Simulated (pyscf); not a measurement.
Structures and frequencies: ωB97X-D3(BJ)/def2-SVP in PySCF.

PBE/def2-TZVP puts the barrier of H₃C–Al(CH₃)–CH₃ + HCl → CH₄ + H₃C–Al(CH₃)–Cl (four-centre exchange; singlet surface; Al–C, Cl–H broken, C–H, Al–Cl formed) at -3.8 kcal/mol and the reaction energy at -43.7 kcal/mol, from the separated reactants. What do PBE0-D3(BJ)/def2-TZVP, M06-2X/def2-TZVP, ωB97M-D3(BJ)/def2-TZVP give on the same structures?

PBE0-D3(BJ): ΔE‡ = -4.1 kcal/mol, ΔE = -44.5 kcal/mol; M06-2X: ΔE‡ = -1.1 kcal/mol, ΔE = -45.4 kcal/mol; ωB97M-D3(BJ): ΔE‡ = -0.3 kcal/mol, ΔE = -44.5 kcal/mol. PBE's barrier lies among them. Its reaction energy lies over all of them, by 0.9 to 1.7 kcal/mol. On the reactant side the descent ends in an adduct with a Al–Cl contact, 8.0 kcal/mol under the separated species and 5.5 kcal/mol under the saddle at ωB97X-D3(BJ)/def2-TZVP. At PBE, PBE0-D3(BJ), M06-2X, ωB97M-D3(BJ) the saddle lies under the separated reactants, which points to a path from their complex (located at ωB97X-D3(BJ) alone). What is counted as formed (Al–Cl) is already present as a longer contact in the reactant adduct; forming that adduct is a step of its own. At ωB97X-D3(BJ) the barrier from the zero used here is -2.5 kcal/mol. One saddle was located; it need not be the lowest between these sides.
